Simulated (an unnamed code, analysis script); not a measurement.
**Free-standing triangular Fe monolayer, spacing 3.024 Å: spin spirals and exchange**

Does a spiral lie below the collinear start of a free-standing triangular Fe monolayer, spacing 3.024 Å, and how stiff are the moments?

Program: the unnamed code. Level of theory: LDA, PAW set soft_1 (files made for PBE). Results are calculated unless marked as measured.

## (1) Starting point

The cell holds 1 atom: 1 Fe. Its edges and angles: a = 3.024 Å, b = 3.024 Å, c = 14.000 Å, α = 90.0°, β = 90.0°, γ = 120.0°. An idealised lattice of chosen spacing, in vacuum. Vacuum lies along c.

## (2) Two spin channels first

First a free collinear run, to see which state the typed moments lead to.

Contents of input.yaml:

```yaml
crystal:
  lattice:
    - [3.024, 0.0, 0.0]
    - [-1.512, 2.618861, 0.0]
    - [0.0, 0.0, 14.0]
  atoms:
    - { symbol: Fe, position: [0.0, 0.0, 0.5], spin: 2.8 }
magnetization:
  spin_polarized: true
kpoints:
  mp_grid: { grid: [8, 8, 1] }
hamiltonian:
  xc: lda
  pseudopotentials: { kind: paw, paw: { folder: soft_1 }, xc_functional: pbe }
scf:
  occupations: { method: fermi_dirac, width: 0.05 }
  max_iter: 120
  convergence: { dr2_threshold: 1.0e-08 }
  lower_state_search: "off"
```

Command:

```bash
> dft run input.yaml --threads 4 --pin off --max-ram 8192MiB --backend cpu --events-out ev --progress --plain --runs-dir out
```

Numbers of over 12 decimals in the logs are rounded to 6 here.

Output:

```text
Engine: dft, aarch64-unknown-linux-gnu
Pseudopotentials: kind: paw
Pseudopotential: Fe, paw, valence charge 16, recommended cutoff 420 eV (normal), soft_1/Fe.paw
Functional definition: SPW92
  exchange = slater_x
  correlation = pw_c
Crystal: 1 atoms, lattice volume = 110.872 Å³
Basis set: ecut = 420 eV, 2147 PW (Γ)
Bands: 14, of which v1, the nominal top of the filled ones, is band 8 counted from 1 (7 counted from 0)
Symmetry: 24 space group operations
Space group: P6/mmm (ITA 191), of the structure as read, at distance tolerance 4.8e-5 Å
Magnetic group: BNS 191.233 (UNI 1463), of the structure as read, at distance tolerance 4.8e-5 Å
k-points: 10 of 64
Non-local potential: Fe, projectors of the file, l = 0: 3, l = 1: 2, l = 2: 3, l = 3: 1
PAW form: soft (Blöchl's): semilocal exchange-correlation on the pseudo side does not see the compensation charge
PAW frozen core: Fe, regenerated for the run's functional, and the local potential with it (the file was generated under x = pbe(κ = 0.804, μ = 0.219515), c = pbe(β = 0.066725))
PAW one-centre angular grid: Fe, 590 points (default); XC on 64 Gauss nodes
Initial density: superposition of atomic densities (neutral atoms: chi_scale 0, normalization atom)
Starting moments: Σ|m| = 2.8 μB on 1 of 1 site
Initial wavefunctions: pseudopotential atomic-orbital guess
Functional: x = slater, c = lda
SCF iter   1: F=—  HF=-4416.827932 eV  |F-HF|=—  |Δ(HF+E_count)|=         —  Δρ=3.05e-2 (↑3.05e-2 ↓2.16e-2)  dr2=2.25e0  dr2_m=2.43e-1  M=3.100 μB ∫|m|=3.101 μB  β_m=1.00  ethr=3.10e-3  ⟨swp⟩=5.9  Hψ=1585  notcnv=0
preconditioner: auto → LDOS  [metal: Δε(μ)=0.036 eV  Ē_g=7.136 eV  σ=0.050 eV  W_gap=0.17  n_scr=8 (ndim 8)  ℏωp=10.0 eV  f_vac=0.682  D(μ)=2.85/eV (n_scr^D=8)]
spin=Collinear: LDOS preconditioning applied to the charge; magnetization (m = ρ↑ − ρ↓) channel mixes plain (no charge-response kernel on spin).
SCF iter   2: F=—  HF=-4416.572792 eV  |F-HF|=—  |Δ(HF+E_count)|=   2.55e-1  Δρ=1.55e-2 (↑1.55e-2 ↓6.15e-3)  dr2=7.32e-1  dr2_m=3.51e-2  M=3.156 μB ∫|m|=3.168 μB  β_m=1.00  ethr=3.10e-3  ⟨swp⟩=2.4  Hψ=621  notcnv=0  defer=7
SCF iter   3: F=—  HF=-4416.443422 eV  |F-HF|=—  |Δ(HF+E_count)|=   1.29e-1  Δρ=6.86e-3 (↑4.76e-3 ↓6.86e-3)  dr2=9.28e-2  dr2_m=2.01e-2  M=3.156 μB ∫|m|=3.184 μB  β_m=1.00  ethr=3.10e-3  ⟨swp⟩=2.6  Hψ=448  notcnv=0  defer=7
SCF iter   4: F=—  HF=-4416.460379 eV  |F-HF|=—  |Δ(HF+E_count)|=   1.70e-2  Δρ=3.38e-3 (↑3.14e-3 ↓3.38e-3)  dr2=2.91e-2  dr2_m=2.21e-3  M=3.156 μB ∫|m|=3.201 μB  β_m=1.00  ethr=5.80e-4  ⟨swp⟩=2.0  Hψ=456  notcnv=0  defer=5
SCF iter   5: F=—  HF=-4416.474697 eV  |F-HF|=—  |Δ(HF+E_count)|=   1.43e-2  Δρ=1.99e-3 (↑1.57e-3 ↓1.99e-3)  dr2=2.74e-3  dr2_m=1.81e-3  M=3.156 μB ∫|m|=3.215 μB  β_m=1.00  ethr=1.82e-4  ⟨swp⟩=2.9  Hψ=469  notcnv=0  defer=5
SCF iter   6: F=—  HF=-4416.486559 eV  |F-HF|=—  |Δ(HF+E_count)|=   1.19e-2  Δρ=8.40e-4 (↑8.40e-4 ↓6.67e-4)  dr2=4.81e-4  dr2_m=3.08e-4  M=3.156 μB ∫|m|=3.223 μB  β_m=0.30  ethr=1.71e-5  ⟨swp⟩=1.6  Hψ=357  notcnv=0  defer=5
Mixer restart at iter 6: flushing history
spin-set hold released at iteration 6 (site moments contracting): the magnetisation degrees of freedom join the quasi-Newton model from the next iteration; the mixer history was flushed
SCF iter   7: F=—  HF=-4416.495006 eV  |F-HF|=—  |Δ(HF+E_count)|=   8.45e-3  Δρ=6.72e-4 (↑6.58e-4 ↓6.72e-4)  dr2=2.65e-4  dr2_m=3.34e-4  M=3.156 μB ∫|m|=3.226 μB  β_m=0.65  ethr=3.01e-6  ⟨swp⟩=2.5  Hψ=433  notcnv=0  defer=5
SCF iter   8: F=—  HF=-4416.503689 eV  |F-HF|=—  |Δ(HF+E_count)|=   8.68e-3  Δρ=3.79e-4 (↑2.66e-4 ↓3.79e-4)  dr2=3.34e-5  dr2_m=9.58e-5  M=3.156 μB ∫|m|=3.236 μB  β_m=0.75  ethr=1.65e-6  ⟨swp⟩=2.1  Hψ=541  notcnv=0  defer=5
SCF iter   9: F=—  HF=-4416.503732 eV  |F-HF|=—  |Δ(HF+E_count)|=   4.32e-5  Δρ=1.63e-4 (↑5.68e-5 ↓1.63e-4)  dr2=1.70e-5  dr2_m=1.03e-5  M=3.156 μB ∫|m|=3.237 μB  β_m=0.78  ethr=2.09e-7  ⟨swp⟩=2.4  Hψ=459  notcnv=0  defer=5
SCF iter  10: F=—  HF=-4416.503735 eV  |F-HF|=—  |Δ(HF+E_count)|=   2.96e-6  Δρ=1.26e-5 (↑1.26e-5 ↓8.63e-6)  dr2=1.19e-6  dr2_m=1.34e-8  M=3.156 μB ∫|m|=3.237 μB  β_m=0.89  ethr=1.06e-7  ⟨swp⟩=1.6  Hψ=324  notcnv=0  defer=5
SCF iter  11: F=—  HF=-4416.503736 eV  |F-HF|=—  |Δ(HF+E_count)|=   6.66e-7  Δρ=1.49e-5 (↑1.49e-5 ↓9.53e-6)  dr2=6.97e-7  dr2_m=1.13e-8  M=3.156 μB ∫|m|=3.237 μB  β_m=0.91  ethr=7.43e-9  ⟨swp⟩=2.1  Hψ=369  notcnv=0  defer=5
SCF iter  12: F=—  HF=-4416.503736 eV  |F-HF|=—  |Δ(HF+E_count)|=   9.39e-8  Δρ=6.72e-6 (↑4.63e-6 ↓6.72e-6)  dr2=8.52e-8  dr2_m=2.69e-9  M=3.156 μB ∫|m|=3.237 μB  β_m=0.83  ethr=4.36e-9  ⟨swp⟩=2.2  Hψ=369  notcnv=0  defer=5
iter 13 did not close the SCF: its close was put off for the exchange–correlation potential of the local minority spin (scf_convergence_deferred on its scf_iter line)
SCF iter  13: F=-4416.503736 eV  HF=-4416.503736 eV  |F-HF|=8.45e-9  |Δ(HF+E_count)|=   9.38e-8  Δρ=2.08e-6 (↑1.46e-6 ↓2.08e-6)  dr2=8.51e-9  dr2_m=2.53e-10  M=3.156 μB ∫|m|=3.237 μB  β_m=0.92  ethr=6.25e-11  ⟨swp⟩=1.4  Hψ=735  notcnv=0
iter 14 met the thresholds in force, and the SCF goes on: an eigenvalue changes by 1.21 meV, over its tolerance of 1.00 meV (output.eigenvalues, Limitations)
SCF iter  14: F=-4416.503736 eV  HF=-4416.503736 eV  |F-HF|=7.19e-11  |Δ(HF+E_count)|=   9.42e-9  Δρ=3.31e-7 (↑2.17e-7 ↓3.31e-7)  dr2=2.12e-10  dr2_m=9.00e-12  M=3.156 μB ∫|m|=3.237 μB  β_m=0.92  ethr=5.32e-11  ⟨swp⟩=1.0  Hψ=736  notcnv=0
SCF iter  15: F=-4416.503736 eV  HF=-4416.503736 eV  |F-HF|=6.37e-12  |Δ(HF+E_count)|=  2.26e-10  Δρ=3.27e-8 (↑2.12e-8 ↓3.27e-8)  dr2=1.30e-12  dr2_m=3.08e-13  M=3.156 μB ∫|m|=3.237 μB  ethr=1.32e-12  ⟨swp⟩=1.0  Hψ=803  notcnv=0
SCF 1 converged in 15 iterations: F = -4416.503736 eV  dr2 = 1.30e-12
  greatest PAW one-centre occupation: 1.003 electrons in one spin orbital (limit 2), on the Fe atom at site 0 (counted from 0), in its partial waves of l = 1
SCF converged after 15 iterations
an eigenvalue changed by more than its tolerance at an iteration that met the thresholds in force, so the SCF went on 1 time: the last check found none over its tolerance
Magnetization: 3.1563 μB (9.5781 up, 6.4219 down)
Absolute magnetization: 3.2370 μB (∫|ρ↑−ρ↓|, with the PAW one-centre terms)
Spin contamination: 0.0616 ħ² per cell (⟨S²⟩ above its minimum at these occupations)
Per-site moments (μB) at R_I (Å): [(3.155930, 1.247400)]
Free energy (F): -4416.503736 eV
Harris-Foulkes:  -4416.503736 eV  (|F-HF|=6.37e-12)
Internal energy: -4416.482559 eV  (E = F + TS)
E sigma→0 (E₀):  -4416.493148 eV
Entropy (-TS):   -0.021177 eV (-21.177 meV/atom)
Fermi energy:    -1.819245 eV
--- Per-component energies (eV) ---
  E_band       = -534.408804
  E_kinetic    = 321.505333
  E_local      = -8217.983673  (includes V_loc(G=0)·N_el)
  E_nonlocal   = 301.694940
  E_hartree    = 3762.924768
  E_xc         = -103.295851
  E_vxc        = -133.232000  (∫ρ·V_xc dr)
  E_paw        = -1325.729742  (= ΣΔE_a)
  E_vpaw       = -332.242113  (= ΣTr[D̂ρ^β])
  E_aug_tail   = -0.000919  (compensation charges beyond the density's cutoff)
  E_ewald      = 844.001048
  E_core_change = 0.401536  (= ΣΔE_core)
  E_smearing   = -0.021177  (= −TS)
  E_closure    = -0.000000  (closes the sum)
  Σ components = -4416.503736   (vs F -4416.503736, Δ=0.00e0)
```

It took 1 s on 4 threads of Arm Neoverse V2, shared host; peak memory 0.35 GiB; 3 s of CPU time.

Spin moment in the atom's sphere by atom:

```tsv
atom	spin moment in the atom's sphere (μB)
Fe1	3.16
```

The run ends ferromagnetic, with a net moment of 3.16 μB a cell. With one Fe atom carrying the moment, parallel order of its images is forced by the cell, not found.

## (3) Denser mesh

Levels at the Fermi energy are partly filled, so moments and energy differences can hang on the k-mesh, and the state is solved again on a denser one.

input.yaml, the sections that differ from step 2:

```yaml
crystal:
  lattice:
    - [3.024, 0.0, 0.0]
    - [-1.512, 2.618861, 0.0]
    - [0.0, 0.0, 14.0]
  atoms:
    - { symbol: Fe, position: [0.0, 0.0, 0.5], spin: 3.16 }
kpoints:
  mp_grid: { grid: [20, 20, 1] }
basis:
  ecutwfc: 420.0
checkpoint:
  read: start
  write: ck
  compress: false
  write_wavefunctions: false
  write_every: 100000
# magnetization, hamiltonian, scf: as in step 2
```

Output:

```text
[...]
SCF converged after 9 iterations
[...]
Magnetization: 3.2677 μB (9.6338 up, 6.3662 down)
Absolute magnetization: 3.3154 μB (∫|ρ↑−ρ↓|, with the PAW one-centre terms)
[...]
Per-site moments (μB) at R_I (Å): [(3.240006, 1.247400)]
Free energy (F): -4416.484967 eV
[...]
Internal energy: -4416.459365 eV  (E = F + TS)
E sigma→0 (E₀):  -4416.472166 eV
Entropy (-TS):   -0.025603 eV (-25.603 meV/atom)
Fermi energy:    -1.862241 eV
[...]
```

It took 1.7 s on 4 threads; peak memory 0.44 GiB.

Spin moment in the atom's sphere by atom:

```tsv
atom	spin moment in the atom's sphere (μB)
Fe1	3.24
```

The run ends ferromagnetic, with a net moment of 3.27 μB a cell, against 3.16 μB on the first mesh.

Each spiral starts from these moments, tilted 90° from the rotation axis z (a flat spiral); sizes are free, while the program holds flat spirals in their plane. Spin–orbit coupling is switched off, so the energy does not depend on how the axis lies in the crystal. The folder named start holds the saved collinear state, from which each run begins.

The runs on spinors take the mesh 24×24×1.

## (4) q = (0, 0, 0)

The reference is the same input at q = 0, so that basis and exchange-correlation form match those at other q. Every q is chosen so that q/2 is a mesh vector: every spiral then samples the k-points of q = 0, and much mesh noise cancels.

input.yaml, the sections that differ from step 3:

```yaml
crystal:
  lattice:
    - [3.024, 0.0, 0.0]
    - [-1.512, 2.618861, 0.0]
    - [0.0, 0.0, 14.0]
  atoms:
    - { symbol: Fe, position: [0.0, 0.0, 0.5], spin: 3.24, spin_axis: [1.0, 0.0, 0.0] }
kpoints:
  mp_grid: { grid: [24, 24, 1] }
magnetization:
  noncollinear: true
  spin_spiral: { q: [0.0, 0.0, 0.0] }
checkpoint:
  read: start
# hamiltonian, scf, basis: as in step 3
```

Command:

```bash
> dft run input.yaml --threads 1 --pin off --max-ram 2048MiB --backend cpu --events-out ev --progress --plain --runs-dir out
```

Output:

```text
Warning: checkpoint.read: spin treatment differs: saved collinear, current noncollinear; the saved charge density seeds this run and the saved magnetisation is carried along the axis that this deck's starting moments share; the saved density holds an absolute magnetisation of 3.3e0 μB; saved orbitals and DFT+U occupations are not carried; the saved PAW projector densities are carried along that axis
Warning: checkpoint.read: magnetization.spin_spiral differs: saved none, current q = [0, 0, 0]; the saved state is no spin spiral's: the SCF starts from none of its orbitals and from its density, each atom's moment turned about z as a whole to its place on this deck's spiral. A spiral's own state at q: [0, 0, 0] serves better
[...]
Crystal: 1 atoms, lattice volume = 110.872 Å³
Basis set: ecut = 420 eV, 2147 PW (Γ)
Bands: 24, of which v1, the nominal top of the filled ones, is band 16 counted from 1 (15 counted from 0)
Symmetry: 24 space group operations
k-points: 61 of 576
Spin spiral: q = (0, 0, 0) of the reciprocal vectors; moments are told in the frame that turns with it, a site's in that at the site
[...]
SCF iter   5: F=-4416.483794 eV  HF=-4416.483794 eV  |F-HF|=3.87e-9  |Δ(HF+E_count)|=   1.23e-7  Δρ=2.37e-6  dr2=5.79e-9  dr2_m=7.15e-10  ethr=6.25e-11  |M|=3.27e0 ∫|m|=3.31e0 μB  |m|>n=2.9e-2 m-floor=0.0e0 τ_xc=2.7e-25  ⟨swp⟩=3.1  Hψ=3174  notcnv=0
SCF 1 converged in 5 iterations: F = -4416.483794 eV  dr2 = 5.79e-9
[...]
SCF converged after 5 iterations
Magnetization: |M| = 3.2668 μB,  M = (+3.2668, +0.0000, +0.0000) μB
Absolute magnetization: 3.3135 μB (∫|m|, with the PAW one-centre terms)
  site 0: m = (+3.2384, +0.0000, +0.0000) μB, |m| = 3.2384 μB  (R = 1.25 Å)
Free energy (F): -4416.483794 eV
[...]
Internal energy: -4416.457482 eV  (E = F + TS)
E sigma→0 (E₀):  -4416.470638 eV
Entropy (-TS):   -0.026312 eV (-26.312 meV/atom)
Fermi energy:    -1.860132 eV
[...]
```

Elapsed: 17 s, on 1 thread; peak memory 0.6 GiB.

The largest moment is 3.24 μB, against 3.24 μB in the collinear run.

## (5) q = (0.083, 0.083, 0)

Only q changes. The cell stays that of the crystal, since the generalised Bloch theorem carries the rotation from cell to cell.

input.yaml, as its differences from that of step 4:

```diff
@@ -21,3 +21,3 @@
   noncollinear: true
-  spin_spiral: { q: [0.0, 0.0, 0.0] }
+  spin_spiral: { q: [0.08333333, 0.08333333, 0.0] }
 checkpoint:
```

Output:

```text
[...]
Crystal: 1 atoms, lattice volume = 110.872 Å³
Basis set: ecut = 420 eV, 2147 PW (Γ)
Bands: 24, of which v1, the nominal top of the filled ones, is band 16 counted from 1 (15 counted from 0)
Symmetry: 4 space group operations
k-points: 157 of 576
[...]
SCF iter   1: F=—  HF=-4416.468061 eV  |F-HF|=—  |Δ(HF+E_count)|=         —  Δρ=1.99e-3  dr2=9.96e-4  dr2_m=1.28e-3  ethr=3.64e-6  |M|=3.23e0 ∫|m|=3.35e0 μB  |m|>n=3.4e-1 m-floor=0.0e0 τ_xc=6.8e-18  β_m=0.30  ⟨swp⟩=2.5  Hψ=26751  notcnv=0
eigensolver tolerance schedule calibrated: the retry pair's looser diagonalisation under-reported the residual by θ = 0.42 (0.14/decade); ethr = c·dr2/N_el runs at the constant in force after the calibration composes with the one it found (an armed cap, an earlier calibration), c = 5.0e-2
[...]
SCF iter   2: F=—  HF=-4416.469200 eV  |F-HF|=—  |Δ(HF+E_count)|=   1.14e-3  Δρ=1.47e-3  dr2=3.36e-4  dr2_m=7.22e-4  ethr=3.10e-6  |M|=3.22e0 ∫|m|=3.34e0 μB  |m|>n=3.2e-1 m-floor=0.0e0 τ_xc=7.4e-18  β_m=0.36  ⟨swp⟩=3.0  Hψ=6965  notcnv=0
[...]
SCF iter   8: F=-4416.470892 eV  HF=-4416.470892 eV  |F-HF|=4.49e-10  |Δ(HF+E_count)|=   3.14e-9  Δρ=1.01e-6  dr2=3.22e-10  dr2_m=3.75e-10  ethr=3.11e-11  |M|=3.22e0 ∫|m|=3.35e0 μB  |m|>n=2.7e-2 m-floor=0.0e0 τ_xc=8.8e-18  ⟨swp⟩=3.0  Hψ=9289  notcnv=0
SCF 1 converged in 8 iterations: F = -4416.470892 eV  dr2 = 3.22e-10
[...]
SCF converged after 8 iterations
Magnetization: |M| = 3.2170 μB,  M = (+3.2170, +0.0000, +0.0000) μB
Absolute magnetization: 3.3523 μB (∫|m|, with the PAW one-centre terms)
  site 0: m = (+3.2399, +0.0000, +0.0000) μB, |m| = 3.2399 μB  (R = 1.25 Å)
Free energy (F): -4416.470892 eV
[...]
Internal energy: -4416.444248 eV  (E = F + TS)
E sigma→0 (E₀):  -4416.457570 eV
Entropy (-TS):   -0.026644 eV (-26.644 meV/atom)
Fermi energy:    -1.853700 eV
[...]
```

It took 62 s on 1 thread; peak memory 0.98 GiB.

The energy of the cell lies 12.9 meV above that at q = 0, and the largest moment is 3.24 μB against 3.24 μB.

(Continued in part 2 of 2.)

[Logs and program files are shortened in this print: banners, set-up blocks, solver, clock and traceback lines can be left out without a mark of their own.]

[Logs are printed without paths, hosts, clocks, repeated set-up lines and the standing remarks that a program may print on its own settings, such as how far it seeks lower states.]

[Hosts, paths, dates, database ids (printed as entryN), source tags and the programs' standing remarks are cut or masked in the printed files.]
